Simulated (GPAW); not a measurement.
A self-consistent single point of Ge (R-3m, 2 atoms in the cell) with GPAW.

Method of the run: PBE, GPAW PAW datasets PBE (gpaw-data 1.0.1) (plane waves; GPAW).

```
CELL_PARAMETERS angstrom
      0.00000     2.84314     2.84314
      2.84314     0.00000     2.84314
      2.84314     2.84314     0.00000
ATOMIC_POSITIONS crystal
  Ge 0.00508 0.00508 0.00508
  Ge 0.25000 0.25000 0.25000
```

Reference input (self-consistent single point, DFT PBE, plane waves, GPAW PAW datasets PBE (gpaw-data 1.0.1)): mode = pw; ecut = 600 eV; xc = PBE; kpts = 5 5 5; mesh shift (steps) = 0 0 0; occupations.name = fermi-dirac; occupations.width = 0.01 eV; nbands = -8; convergence.bands = -6; symmetry.symmorphic = false; symmetry.tolerance = 0.0005; maxiter = 100. This run's input differs from it in these lines:

```diff
@@ -14,6 +14,5 @@
             xc='PBE',
-            kpts=(5, 5, 5),
-            occupations=FermiDirac(0.01),
-            nbands=-8,
-            convergence={'bands': -6},
+            kpts={'size': (8, 8, 8), 'gamma': True},
+            occupations=FermiDirac(0.3),
+            nbands=-10,
             symmetry={'symmorphic': False, 'tolerance': 0.0005},
```

Output, abridged:

```
     iter     time        total  log10-change:
                         energy   eigst   dens
iter:   1 --:--:--    -9.015095
iter:   2 --:--:--    -9.012800   -2.71  -0.90
iter:   3 --:--:--    -8.988316   -2.38  -0.92
iter:   4 --:--:--    -8.983572   -4.05  -1.66
iter:   5 --:--:--    -8.984949   -3.74  -1.87
iter:   6 --:--:--    -8.983235c  -4.54  -2.04
iter:   7 --:--:--    -8.983248c  -5.80  -3.12
iter:   8 --:--:--    -8.983287c  -6.96  -3.18
iter:   9 --:--:--    -8.983294c  -8.17c -4.16c
Converged after 9 iterations.

Dipole moment: (-3.883453, -3.883453, -3.883453) |e|*Ang

Energy contributions relative to reference atoms: (reference = -114195.275705)

Kinetic:        +24.798531
Potential:      -22.245775
External:        +0.000000
XC:             -11.497376
Entropy (-ST):   -0.082571
Local:           +0.002612
SIC:             +0.000000
--------------------------
Free energy:     -9.024579
Extrapolated:    -8.983294

Showing only first 2 kpts
 Kpt  Band  Eigenvalues  Occupancy
  0     2      5.75598    1.16216
  0     3      5.94258    0.85365
  0     4      5.94258    0.85365
  0     5      8.25546    0.00067

  1     2      4.05936    1.99497
  1     3      5.33422    1.69960
  1     4      7.47331    0.00902
  1     5      9.01111    0.00005

Fermi level: 5.85414

No gap
No difference between direct/indirect transitions
Energy (eV): -8.983294

Forces in eV/Ang:
  0 Ge   -0.33122   -0.33122   -0.33122
  1 Ge    0.33123    0.33123    0.33123

Stress tensor:
    -0.019809    -0.006501    -0.006501
    -0.006501    -0.019809    -0.006501
    -0.006501    -0.006501    -0.019809
Stress (GPa, Voigt): [-3.1737 -3.1737 -3.1737 -1.0415 -1.0415 -1.0415]
```

The run converged in 9 iterations. GPAW prints stress with tension positive. Against the reference run the free energy falls by 59.8 meV/atom, the pressure hardly changes (3.20 to 3.17 GPa) and the largest force goes from 0.600 to 0.574 eV/Å.

The starting cell has typed, rounded lattice constants, without a prior relaxation at this level. Its lattice was rescaled by up to half a per cent. One atom was moved a little off its site on purpose. With a pressure of about 3 GPa the cell is away from its equilibrium volume at this level.
